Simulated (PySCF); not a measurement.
Gas-phase reaction: SnH2Cl2 + O = SnO + 2 HCl

Method: PySCF energies plus ideal-gas RRHO corrections (1 bar). † marks an energy on the PBE0/def2-TZVP geometry and frequencies; other levels use their own. MP2 and CCSD(T) freeze the core. Open shells (unrestricted): O (multiplicity 3, electronic degeneracy 9); the rest are closed-shell singlets. Spin-orbit splitting is ignored; it lowers the true energy and changes the entropy of O. B3LYP is the form with VWN-RPA correlation. Sn: scalar-relativistic def2 core potential, no spin-orbit coupling. SnH2Cl2: computed as isolated molecules; such fragments, hydroxides, amides, oligomers or adducts are transient or little studied in the gas. MP2 isn't extrapolated to the basis-set limit; its ΔH°(298 K) is -225.6 kJ in def2-SVP and -278.3 kJ in def2-TZVPP. CCSD(T) isn't extrapolated to the basis-set limit; its ΔH°(298 K) is -185.9 kJ in def2-SVP and -219.0 kJ in def2-TZVPP. The harmonic model lacks anharmonicity and excited electronic states, which grow with temperature; levels with a mode under 35 cm⁻¹ are left out. Soft modes under 120 cm⁻¹ make the harmonic entropy rough for SnH2Cl2. Warning, large T1 diagnostic: SnO (CCSD(T)/def2-SVP†).

```json
[
 {"level": "B3LYP/def2-TZVP†", "ΔE electronic, kJ": "-239", "ΔH°(298 K), kJ": "-236", "ΔS°(298 K), J/K": "129", "ΔG°(2500 K), kJ": "-512"},
 {"level": "BLYP/def2-TZVP†", "ΔE electronic, kJ": "-302", "ΔH°(298 K), kJ": "-299", "ΔS°(298 K), J/K": "129", "ΔG°(2500 K), kJ": "-575"},
 {"level": "CCSD(T)/def2-SVP†", "ΔE electronic, kJ": "-189", "ΔH°(298 K), kJ": "-186", "ΔS°(298 K), J/K": "129", "ΔG°(2500 K), kJ": "-462"},
 {"level": "M06-2X/def2-TZVP†", "ΔE electronic, kJ": "-179", "ΔH°(298 K), kJ": "-176", "ΔS°(298 K), J/K": "129", "ΔG°(2500 K), kJ": "-452"},
 {"level": "MP2/def2-SVP†", "ΔE electronic, kJ": "-229", "ΔH°(298 K), kJ": "-226", "ΔS°(298 K), J/K": "129", "ΔG°(2500 K), kJ": "-501"},
 {"level": "MP2/def2-TZVPP†", "ΔE electronic, kJ": "-281", "ΔH°(298 K), kJ": "-278", "ΔS°(298 K), J/K": "129", "ΔG°(2500 K), kJ": "-554"},
 {"level": "PBE0/def2-SVP†", "ΔE electronic, kJ": "-169", "ΔH°(298 K), kJ": "-166", "ΔS°(298 K), J/K": "129", "ΔG°(2500 K), kJ": "-442"},
 {"level": "PBE0/def2-TZVP", "ΔE electronic, kJ": "-196", "ΔH°(298 K), kJ": "-193", "ΔS°(298 K), J/K": "129", "ΔG°(2500 K), kJ": "-469"},
 {"level": "LDA/def2-TZVP†", "ΔE electronic, kJ": "-314", "ΔH°(298 K), kJ": "-311", "ΔS°(298 K), J/K": "129", "ΔG°(2500 K), kJ": "-587"},
 {"level": "ωB97M-V/def2-TZVP†", "ΔE electronic, kJ": "-199", "ΔH°(298 K), kJ": "-196", "ΔS°(298 K), J/K": "129", "ΔG°(2500 K), kJ": "-472"}
]
```
ΔH° is lowest at LDA/def2-TZVP† and highest at PBE0/def2-SVP†. No reference value is set beside these.
